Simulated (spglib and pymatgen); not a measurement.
## MnB4: a form to analyse

MnB$_{4}$: orthorhombic, a = 4.5928 Å, b = 5.3317 Å, c = 2.9374 Å, α = 90.00°, β = 90.00°, γ = 90.00°.

Problem. Give the spacings of the planes (3 0 -2) and (-1 1 0) and the angle between them.

Solution. d(3 0 -2) = 1.060 Å, d(-1 1 0) = 3.480 Å, angle between normals 121.6°; both lie in the zone [223].

Problem. Compute d for (320) and (213) and their interplanar angle.

Solution. d(320) = 1.328 Å, d(213) = 0.888 Å, angle between normals 65.3°; both lie in the zone [6 -9 -1].

Problem. Give the spacings of the planes (203) and (1 -2 2) and the angle between them.

Solution. d(203) = 0.901 Å, d(1 -2 2) = 1.239 Å, angle between normals 28.2°; both lie in the zone [6 -1 -4].

Structure: Materials Project mp-1078253, relaxed with DFT. By spglib and pymatgen, symprec 0.01 Å.
